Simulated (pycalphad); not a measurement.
An equivalent pycalphad script:

```python
from pycalphad import Database, equilibrium, calculate, variables as v
import numpy as np
db = Database('COST507.tdb')
comps = ['TA', 'AL', 'VA']
phases = ['AL3M_D022', 'AL3TA2_H', 'AL3TA2_L', 'BCC_A2', 'FCC_A1', 'LIQUID', 'SIGMA']
eq = equilibrium(db, comps, phases, {v.X('AL'): 0.969, v.T: np.arange(3050, 499, -50), v.P: 101325, v.N: 1}, output=['HM', 'SM'])
```

Computed with pycalphad from the COST 507 light-alloy database (1999), at 1 atm. No gas phase is included, though pure Al would boil below 2777 °C. The data set is of 1999 and partly superseded. Phase fractions are per mole of atoms. Kinetics are ignored, which matters at the lower temperatures.

Results at three of the temperatures:

```
T = 2550.00 K, P = 101325 Pa, N = 1 mol of atoms
G = -186678 J/mol, H = 78177 J/mol, S = 103.86 J/(mol K)  (SER reference)
chemical potentials (J/mol): Ta -271082, Al -183978
phase             fraction      x(Ta)      x(Al)
LIQUID              1.0000     0.0310     0.9690
```

```
T = 1100.00 K, P = 101325 Pa, N = 1 mol of atoms
G = -53652 J/mol, H = 28767 J/mol, S = 74.93 J/(mol K)  (SER reference)
chemical potentials (J/mol): Ta -161674, Al -50196
phase             fraction      x(Ta)      x(Al)
LIQUID              0.8780   0.000574     0.9994
AL3M_D022           0.1220     0.2500     0.7500
```

```
T = 650.00 K, P = 101325 Pa, N = 1 mol of atoms
G = -26222 J/mol, H = 5321 J/mol, S = 48.53 J/(mol K)  (SER reference)
chemical potentials (J/mol): Ta -146444, Al -22376
phase             fraction      x(Ta)      x(Al)
FCC_A1              0.8762   6.48e-05     0.9999
AL3M_D022           0.1238     0.2500     0.7500
```

Changes of the phase set, refined by bisection:

| T (°C) | phases above | phases below |
|---|---|---|
| 1348.6 | liquid | AL3M_D022 + liquid |
| 660.9 | AL3M_D022 + liquid | AL3M_D022 + fcc |

Database names, with the compositions (at.%) that they take in these runs: AL3M_D022: Al 75 Ta 25. FCC_A1 is fcc.
